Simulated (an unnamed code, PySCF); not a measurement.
Caution: the highest occupied level lies above zero, so the state may not be bound. This triplet is an excited state, 1.51 eV above the relaxed singlet at the level frozen-core CCSD(T)/aug-cc-pVDZ // PBE0-D3(BJ)/def2-TZVPD (unnamed code).

CAlFN, SMILES `N#[C][Al-][F]` (excited triplet) (charge -1, multiplicity 3)

These are PySCF with PBE0-D3(BJ)/def2-TZVPD values and carry that method's errors.

```yaml
highest_occupied_spin_orbital: 0.82 eV
total_energy: -11835.96 eV
cost: about 60 core-seconds (a rough figure)
```

```xyz
4

N     -2.0528    -0.1399     0.2616
C     -0.9386     0.0968     0.0182
Al     0.9054     0.5692    -0.4334
F      2.0861    -0.5260     0.1189
```
Charge -1, spin multiplicity 3.
